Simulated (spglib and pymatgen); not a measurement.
Space group Imm2 (No. 44); a = 3.873 Å, b = 11.490 Å, c = 5.380 Å, α = β = γ = 90.00°

```csv
atom,site,symmetry,x,y,z
Cu,4d,m..,0.0000,0.1709,0.0092
Sn,2b,mm2,0.5000,0.0000,0.4803
S,4d,m..,0.5000,0.1762,0.2367
S,2a,mm2,0.0000,0.0000,0.7779
```

The cell is strained by -2 % along [110]; perpendicular directions and fractional coordinates are kept.

Task: What space group results, and how do the sites split?

Result: Monoclinic, point group 2 (order 2, from 4), Pearson symbol mS12. Geometry alone; nothing is said of energy. Sites in one of the equivalent settings:

Space group C2 (No. 5); a = 11.8828 Å, b = 5.3801 Å, c = 3.8649 Å, α = 90.00°, β = 108.28°, γ = 90.00°

```csv
atom,site,symmetry,x,y,z
Cu,4c,1,0.1709,0.9908,0.1709
Sn,2b,2,0.5000,0.0197,0.5000
S,4c,1,0.3238,0.2633,0.3238
S,2a,2,0.0000,0.2221,0.0000
```

Structure: Materials Project mp-1225832, relaxed with DFT. Worked out with spglib and pymatgen to 0.01 Å.
